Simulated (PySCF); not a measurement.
PySCF input file for Al4Li, SMILES [Al]12[Al]3[Li-]42[Al]1[Al]43 (connectivity only; charge and spin as stated), charge -1, multiplicity 1, PBE-D3(BJ)/def2-SVPD. Geometry: PBE-D3(BJ)/def2-SVPD.

```python
import numpy as np
from pyscf import gto, scf, dft, df
from pyscf.hessian import thermo

mol = gto.M(
    atom='''
    Al    1.30243372    1.30243372   -0.12071592
    Al   -1.30243372    1.30243371   -0.12071592
    Al   -1.30243371   -1.30243372   -0.12071592
    Al    1.30243372   -1.30243371   -0.12071592
    Li    0.00000000    0.00000000    2.09240928
    ''',
    basis='def2-SVPD',
    charge=-1,
    spin=0,
    max_memory=1600,
    verbose=3,
)
mf = dft.RKS(mol, xc='pbe').density_fit(auxbasis='def2-universal-jkfit')
mf.disp = 'd3bj'
mf.grids.level = 3
mf.conv_tol = 1e-11
mf.max_cycle = 100
mf.kernel()

# [left out here: the lines that compute and print the analytic Hessian (its translational invariance restored by hand, since the grid's response is missing), thermochemistry and intensities]
```

Output:

```
converged SCF energy = -976.419173215431

WARN: DFTD3 does not support analytical Hessian, using finite difference


WARN: Mole.unit (angstrom) is changed to Bohr

Mode                                 0                   1                   2
Irrep
Freq [cm^-1]                       32.0064             32.0066            125.4643
Reduced mass [au]                   8.1567              8.1567             26.9815
Force const [Dyne/A]                0.0049              0.0049              0.2502
Char temp [K]                      46.0501             46.0503            180.5153
Normal mode                   x     y     z       x     y     z       x     y     z
       0  Al                -0.02 -0.01  0.05   -0.01  0.02 -0.01    0.05  0.05  0.06
       1  Al                -0.02 -0.01 -0.01   -0.01  0.02 -0.05    0.05 -0.05 -0.06
       2  Al                -0.02 -0.01 -0.05   -0.01  0.02  0.01   -0.05 -0.05  0.06
       3  Al                -0.02 -0.01  0.01   -0.01  0.02  0.05   -0.05  0.05 -0.06
       4  Li                 0.29  0.18 -0.00    0.18 -0.29  0.00    0.00 -0.00 -0.00
Mode                                 3                   4                   5
Irrep
Freq [cm^-1]                      164.2371            264.8481            264.8482
Reduced mass [au]                  26.9815             26.9161             26.9161
Force const [Dyne/A]                0.4288              1.1124              1.1124
Char temp [K]                     236.3005            381.0575            381.0576
Normal mode                   x     y     z       x     y     z       x     y     z
       0  Al                 0.04  0.04 -0.07    0.04 -0.09  0.00    0.09  0.04 -0.00
       1  Al                 0.04 -0.04  0.07   -0.04  0.09 -0.00   -0.09 -0.04 -0.00
       2  Al                -0.04 -0.04 -0.07    0.04 -0.09 -0.00    0.09  0.04  0.00
       3  Al                -0.04  0.04  0.07   -0.04  0.09  0.00   -0.09 -0.04  0.00
       4  Li                 0.00  0.00 -0.00    0.01 -0.00 -0.00   -0.00 -0.01  0.00
Mode                                 6                   7                   8
Irrep
Freq [cm^-1]                      274.5417            285.0924            306.3314
Reduced mass [au]                   7.7343             22.0296             26.9815
Force const [Dyne/A]                0.3435              1.0549              1.4918
Char temp [K]                     395.0043            410.1845            440.7427
Normal mode                   x     y     z       x     y     z       x     y     z
       0  Al                -0.02 -0.02 -0.02   -0.07 -0.07  0.01   -0.07  0.07 -0.00
       1  Al                 0.02 -0.02 -0.02    0.07 -0.07  0.01    0.07  0.07  0.00
       2  Al                 0.02  0.02 -0.02    0.07  0.07  0.01    0.07 -0.07 -0.00
       3  Al                -0.02  0.02 -0.02   -0.07  0.07  0.01   -0.07 -0.07  0.00
       4  Li                 0.00  0.00  0.35    0.00 -0.00 -0.11    0.00  0.00  0.00
temperature 298.1500 [K]
pressure 101325.00 [Pa]
Rotational constants [GHz] 2.35042 2.35042 1.38022
Symmetry number 4
Zero-point energy (ZPE) 0.00399 [Eh]   10463.593 [J/mol]
                           tot       elec      trans        rot        vib
Entropy [J/mol/K]       377.145      0.000    167.909    106.191    103.046
Cv [J/mol/K]             93.305      0.000     12.472     12.472     68.361
Cp [J/mol/K]            101.619      0.000     20.786     12.472     68.361
Internal energy [J/mol]                      3718.434   3718.434  24348.752
Internal energy [Eh]   -976.40707  -976.41917
Enthalpy [J/mol]                             6197.391   3718.434  24348.752
Enthalpy [Eh]          -976.40612
Gibbs free energy [J/mol]                  -43864.564 -27942.342  -6374.271
Gibbs free energy [Eh] -976.44895
mode   freq/cm-1   IR/(km/mol)
   1       32.01         0.885
   2       32.01         0.885
   3      125.46         0.000
   4      164.24         0.000
   5      264.85         1.309
   6      264.85         1.309
   7      274.54        29.977
   8      285.09         0.483
   9      306.33         0.000
max |gradient| / (hartree/bohr): 4.5225959212296914e-05
APT charges: [-0.2865 -0.2865 -0.2866 -0.2865  0.1461]
```

The run converged.
